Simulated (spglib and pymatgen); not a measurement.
Space group Fd-3m, origin choice 1 (No. 227); a = 7.146 Å, b = 7.146 Å, c = 7.146 Å, α = 90.00°, β = 90.00°, γ = 90.00°

```csv
atom,site,symmetry,x,y,z
Gd,8a,-43m,0.0000,0.0000,0.0000
Ni,16d,.-3m,0.6250,0.6250,0.6250
```

### Question
What layers does a cut along (001) meet, and what is the surface unit cell?

### Answer
Surface mesh 5.053 Å × 5.053 Å, angle 90.0°, area 25.53 Å². The stacking repeats (up to a lateral shift) every 3.573 Å. Layers (atoms within 0.1 Å grouped), per mesh:

```
layer  height (Å)  atoms  gap to next (Å)
-----  ----------  -----  ---------------
1            0.00    Ni2             0.89
2            0.89     Gd             0.89
3            1.79    Ni2             0.89
4            2.68     Gd             0.89
```

Coordinates from mp-543019 of the Materials Project (computed, not measured). By spglib and pymatgen, symprec 0.01 Å.
